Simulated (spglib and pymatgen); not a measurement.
Simulated powder pattern, Co Kα, λ = 1.79026 Å (kinematic, ideal powder, no thermal factors, no anomalous dispersion; the 14 strongest lines at most, above 1 %, up to 2θ = 90°):

| 2θ (°) | I/Imax (%) |
|---|---|
| 14.67 | 18 |
| 25.40 | 16 |
| 28.13 | 90 |
| 29.60 | 29 |
| 30.74 | 18 |
| 32.65 | 100 |
| 33.55 | 77 |
| 34.41 | 25 |
| 50.60 | 25 |
| 50.99 | 16 |
| 52.10 | 22 |
| 53.51 | 18 |
| 53.93 | 30 |
| 58.89 | 23 |

Q: To which candidate does the pattern belong?
A. HgTe, F-43m (No. 216), a = b = c = 6.5800 Å, α = β = γ = 90.00°
B. TePb, Fm-3m (No. 225), a = b = c = 6.5418 Å, α = β = γ = 90.00°
C. AlAs, F-43m (No. 216), a = b = c = 5.6758 Å, α = β = γ = 90.00°
D. Al2Te5, C2/m (No. 12), a = 14.0883 Å, b = 4.1891 Å, c = 10.2513 Å, α = γ = 90.00°, β = 127.41°

A: D, Al2Te5, C2/m (No. 12), a = 14.0883 Å, b = 4.1891 Å, c = 10.2513 Å, α = γ = 90.00°, β = 127.41°

Other candidates: TePb, DFT-relaxed, Materials Project mp-19717; HgTe, DFT-relaxed, Materials Project mp-2730; AlAs, DFT-relaxed, Materials Project mp-2172.

Structure: Materials Project mp-9254, relaxed with DFT. Worked out with spglib and pymatgen to 0.01 Å.
